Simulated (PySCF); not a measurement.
Gas-phase reaction: H₂S + 2 C₄H₆ (butadiene) = (CH₃)₂S + 2 C₃H₄ (allene)

Computed with PySCF and rigid-rotor harmonic-oscillator thermochemistry at 1 bar. † marks an energy on the PBE0/def2-TZVP geometry and frequencies; other levels use their own. CCSD(T) freezes the core. 6-31G* has spherical d functions here. All species are closed-shell singlets. CCSD(T) isn't extrapolated to the basis-set limit; its ΔH°(298 K) is 165.1 kJ in def2-SVP and 142.2 kJ in def2-TZVPP. The harmonic model lacks anharmonicity and excited electronic states, which grow with temperature; levels with a mode under 35 cm⁻¹ are left out. Internal rotation in C₄H₆ (butadiene), (CH₃)₂S is treated as a harmonic vibration of one conformer, which makes the entropy rough.

ΔH° and ΔS° at 298 K: CCSD(T)/def2-TZVPP† 142 kJ, 9 J/K; HF/6-31G* 132 kJ, 7 J/K; PBE/def2-TZVP† 112 kJ, 9 J/K; PBE0/def2-QZVP† 121 kJ, 9 J/K.

**Question.** With the heat capacities included, give log10 K (1 bar) at 600, 800, 1200, 1800, 2000 K from CCSD(T)/def2-TZVPP†, HF/6-31G*, PBE/def2-TZVP†, PBE0/def2-QZVP†.

**Answer.** 
| T (K) | CCSD(T)/def2-TZVPP† | HF/6-31G* | PBE/def2-TZVP† | PBE0/def2-QZVP† |
|---|---|---|---|---|
| 600 | -11.9 | -11.1 | -9.2 | -10.0 |
| 800 | -8.7 | -8.2 | -6.7 | -7.4 |
| 1200 | -5.6 | -5.3 | -4.3 | -4.7 |
| 1800 | -3.6 | -3.4 | -2.7 | -2.9 |
| 2000 | -3.1 | -3.0 | -2.3 | -2.6 |
